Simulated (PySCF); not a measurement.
Gas-phase reaction: Mo2O6 + 6 F2 ⇌ 2 MoF6 + 2 O3

Method: PySCF energies plus ideal-gas RRHO corrections (1 bar). † marks an energy on the PBE0/def2-TZVP geometry and frequencies. All species are closed-shell singlets. B3LYP is the form with VWN-RPA correlation. Mo: scalar-relativistic def2 core potential, no spin-orbit coupling. Strong static correlation: O3.

PBE0/def2-SVP† gives ΔH°(298 K) = -1851 kJ.

What do BLYP/def2-TZVP†, HF/def2-TZVP†, B3LYP/def2-TZVP† give?

BLYP/def2-TZVP†: -1777 kJ; HF/def2-TZVP†: -1588 kJ; B3LYP/def2-TZVP†: -1746 kJ. For scale, ΔH°(298 K) is -1851 kJ at this level, -1717 kJ at ωB97M-V/def2-TZVP†, and runs from -2329 to -1588 kJ over the 17 levels computed.
